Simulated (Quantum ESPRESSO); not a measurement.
## Cl in RbBr: quadrupolar couplings

Host, cell and atoms relaxed with PBE and no dispersion term (field gradients by a PBE PAW density (pw.x of a modified build of Quantum ESPRESSO, JTH datasets) with the all-electron reconstruction of Petrilli and co-workers, 20 Ha, k-mesh 3×3×3 through Γ):

| site | site symmetry | Vzz (10²¹ V/m²) | η_Q | ∣C_Q∣ (MHz) |
|---|---|---|---|---|
| Rb (atoms 1, 3, 5, 7) | m-3m | 0 | – | 0 (⁸⁵Rb) |
| Br (atoms 2, 4, 6, 8) | m-3m | 0 | – | 0 (⁷⁹Br) |

Its cell: a = 7.0438 Å, b = 7.0438 Å, c = 7.0438 Å, α = 90.00°, β = 90.00°, γ = 90.00°.

Changed cell (atom 2 is the new one; 25 Ha, k-mesh 4×4×4 through Γ):

```yaml
crystal:
  lattice:
    - [6.97788, 0.00000, 0.00000]
    - [0.00000, 6.97788, 0.00000]
    - [0.00000, 0.00000, 6.97788]
  atoms:
    - { symbol: Rb, position: [0.00000, 0.00000, 0.00000] }
    - { symbol: Cl, position: [0.50000, 0.00000, 0.00000] }
    - { symbol: Rb, position: [0.00000, 0.50000, 0.50000] }
    - { symbol: Br, position: [0.50000, 0.50000, 0.50000] }
    - { symbol: Rb, position: [0.50000, 0.00000, 0.50000] }
    - { symbol: Br, position: [0.00000, 0.00000, 0.50000] }
    - { symbol: Rb, position: [0.50000, 0.50000, 0.00000] }
    - { symbol: Br, position: [0.00000, 0.50000, 0.00000] }
```
The cell was made here from a computed Materials Project entry: one of 4 Br replaced by Cl, cell and atoms relaxed (PBE without dispersion, pw.x of Quantum ESPRESSO, symmetry kept). The parent is RbBr in Fm-3m; whether this form has been observed was not checked. The swapped cell is a model, not a known phase. Stability against distortions was not tested.

Quadrupole moments taken as inputs (sizes, barn, from the tables of PySCF and pymatgen): ⁸⁵Rb 0.276, ⁷⁹Br 0.313, ³⁵Cl 0.0817.

Convention: |Vzz| is the largest principal value, η_Q = (Vxx − Vyy)/Vzz, |C_Q| = |eQVzz/h|. Cores are frozen. Rb had no test against all-electron runs.

Question: What do the sites of the changed cell show?

Answer: 
| site | distance to atom 2 (Å) | Vzz (10²¹ V/m²) | η_Q | ∣C_Q∣ (MHz) |
|---|---|---|---|---|
| Rb1 (atoms 1, 5, 7) | 3.49 | 0.39 | 0.00 | 2.59 |
| Cl (atom 2) | – | 0 | – | 0 |
| Rb2 (atom 3) | 6.04 | 0 | – | 0 |
| Br (atoms 4, 6, 8) | 4.93 | under 0.2 | – | under 1.5 |
The swap repeats in every cell, so this is an ordered compound and not a dilute impurity.
